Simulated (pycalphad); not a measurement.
CALPHAD calculation (pycalphad, COST 507 light-alloy database (1999)), 1 atm. These are 1990s assessments: newer ones move some temperatures and phases. Amounts are mole fractions of atoms.

Task: Give the equilibrium state of Cu-0.1883Cr (wt.%) at 975 K.

Result: 
```
T = 975.00 K, P = 101325 Pa, N = 1 mol of atoms
G = -44683 J/mol, H = 18162 J/mol, S = 64.46 J/(mol K)  (SER reference)
chemical potentials (J/mol): Cu -44705, Cr -35302
phase             fraction      x(Cu)      x(Cr)
FCC_A1              0.9980     0.9997   0.000295
BCC_A2              0.0020   1.37e-11     1.0000
```

FCC_A1 is fcc; BCC_A2 is bcc.
